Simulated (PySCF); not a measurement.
Gas-phase reaction: GeCl4 + GeH4 → 2 GeH2Cl2

Energies from PySCF, thermal terms from the rigid-rotor harmonic-oscillator model, ideal gas at 1 bar. † marks an energy on the PBE0/def2-TZVP geometry and frequencies; other levels use their own. MP2 freezes the core. 6-31G* has spherical d functions here. All species are closed-shell singlets. B3LYP is the form with VWN-RPA correlation. Ge: all electrons, no relativistic terms. MP2 isn't extrapolated to the basis-set limit.

MP2/def2-TZVPP† gives ΔH°(298 K) = -3 kJ.

### Question
What do PBE/def2-SVP, B3LYP/6-31G*, MP2/def2-SVP† give?

### Answer
PBE/def2-SVP: -2 kJ; B3LYP/6-31G*: -15 kJ; MP2/def2-SVP†: 5 kJ. For scale, ΔH°(298 K) is -3 kJ at this level, -7 kJ at ωB97M-V/def2-TZVP†, and runs from -40 to 5 kJ over the 20 levels computed.
